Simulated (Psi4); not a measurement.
H$_{4}$Al$_{2}$Cl$_{2}$, singlet, geometry from GFN2-xTB (such geometries of metal compounds can be far from the true shape). Base run: MP2/3-21G run with Psi4 1.11.

Here is a job for Psi4.
```
memory 2 GB

molecule mol {
0 1
Al    1.556208   -0.014737    0.003650
Al   -1.556208    0.014737   -0.003650
Cl    0.014569    1.545632    0.029139
H     2.251901   -0.047189    1.377162
H     2.258825    0.004473   -1.366584
Cl   -0.014569   -1.545632   -0.029139
H    -2.258825   -0.004473    1.366584
H    -2.251901    0.047189   -1.377162
}

set {
  basis 3-21g
  reference rhf
  freeze_core true
}

energy('mp2')
print_variables()
```

Each row names what was changed in the base input (with any setting that the change needs).

| change | basis functions | E (Eh) | MP2 correlation (Eh) |
|---|---|---|---|
| base | 60 | -1398.35277 | -0.15909 |
| basis = 6-31G | 60 | -1405.25759 | -0.15159 |
| basis = def2-SV(P) | 80 | -1405.23737 | -0.38133 |
| basis = pcseg-1 | 92 | -1405.58418 | -0.39731 |
| basis = cc-pVDZ | 92 | -1405.71703 | -0.41834 |
| basis = 6-31+G* | 100 | -1405.61285 | -0.37692 |
| basis = def2-SVPD | 134 | -1405.32013 | -0.44355 |
| basis = 6-311++G** | 148 | -1405.75522 | -0.42825 |
| basis = pcseg-2 | 192 | -1405.87627 | -0.53438 |
| basis = cc-pVTZ | 192 | -1405.92637 | -0.55806 |
| basis = cc-pV(T+d)Z | 212 | -1405.93407 | -0.55969 |
| basis = def2-TZVPP | 224 | -1405.90906 | -0.56036 |
| basis = aug-cc-pVTZ | 292 | -1405.94013 | -0.57029 |

Totals compare only among sets that treat the same electrons; sets with core potentials leave the core out.
